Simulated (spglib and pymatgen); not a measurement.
```yaml
crystal:
  lattice:
    - [7.29851, 0.00000, 0.00000]
    - [-3.64925, 6.32070, 0.00000]
    - [0.00000, 0.00000, 4.18858]
  atoms:
    - { symbol: Yb, position: [0.00000, 0.40778, 0.50000] }
    - { symbol: Yb, position: [0.40778, 0.00000, 0.50000] }
    - { symbol: Yb, position: [0.59222, 0.59222, 0.50000] }
    - { symbol: Sn, position: [0.00000, 0.74162, 0.00000] }
    - { symbol: Sn, position: [0.74162, 0.00000, 0.00000] }
    - { symbol: Sn, position: [0.25838, 0.25838, 0.00000] }
    - { symbol: Ir, position: [0.33333, 0.66667, 0.00000] }
    - { symbol: Ir, position: [0.66667, 0.33333, 0.00000] }
    - { symbol: Ir, position: [0.00000, 0.00000, 0.50000] }
```

**Question.** Convert this structure to an XYZ file.

**Answer.** 
```xyz
9
Lattice="7.2985 0.0000 0.0000 -3.6493 6.3207 0.0000 0.0000 0.0000 4.1886" Properties=species:S:1:pos:R:3 pbc="T T T"
Yb    -1.4881     2.5775     2.0943
Yb     2.9762     0.0000     2.0943
Yb     2.1612     3.7432     2.0943
Sn    -2.7064     4.6876     0.0000
Sn     5.4127     0.0000     0.0000
Sn     0.9429     1.6331     0.0000
Ir     0.0000     4.2138     0.0000
Ir     3.6493     2.1069     0.0000
Ir     0.0000     0.0000     2.0943
```

Coordinates from mp-1079709 of the Materials Project (computed, not measured). By spglib and pymatgen, symprec 0.01 Å.
